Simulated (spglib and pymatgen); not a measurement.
# SeO₂ in P4₂/mbc

Space group P4₂/mbc (No. 135); a = b = 8.372 Å, c = 5.083 Å, α = β = γ = 90.00°

| atom | site | symmetry | x | y | z |
|---|---|---|---|---|---|
| Se | 8h | m.. | 0.1354 | 0.2074 | 0.0000 |
| O | 8h | m.. | 0.1738 | 0.0572 | 0.5000 |
| O | 8g | ..2 | 0.1391 | 0.3609 | 0.2500 |

All O atoms are moved by 0.15 Å along [100], the rest is kept.

Q: Give the symmetry of the changed crystal and its independent sites.

A: Orthorhombic, point group mm2 (order 4, from 16), Pearson symbol oP24. Geometry alone; nothing is said of energy. Sites in one of the equivalent settings:

Space group Pmc2₁ (No. 26); a = 5.083 Å, b = 8.372 Å, c = 8.372 Å, α = 90.00°, β = 90.00°, γ = 90.00°

| atom | site | symmetry | x | y | z |
|---|---|---|---|---|---|
| Se | 2b | m.. | 0.5000 | 0.3854 | 0.2926 |
| Se | 2b | m.. | 0.5000 | 0.1146 | 0.7074 |
| Se | 2a | m.. | 0.0000 | 0.5426 | 0.1354 |
| Se | 2a | m.. | 0.0000 | 0.0426 | 0.3646 |
| O | 2b | m.. | 0.5000 | 0.1928 | 0.3441 |
| O | 2b | m.. | 0.5000 | 0.6928 | 0.1917 |
| O | 2a | m.. | 0.0000 | 0.4238 | 0.4607 |
| O | 2a | m.. | 0.0000 | 0.0762 | 0.5752 |
| O | 4c | 1 | 0.2500 | 0.3891 | 0.1570 |
| O | 4c | 1 | 0.2500 | 0.1109 | 0.8788 |

The structure is the DFT-relaxed one (GGA, GGA+U or r2SCAN) of Materials Project entry mp-726. Analysis: spglib and pymatgen, 0.01 Å.
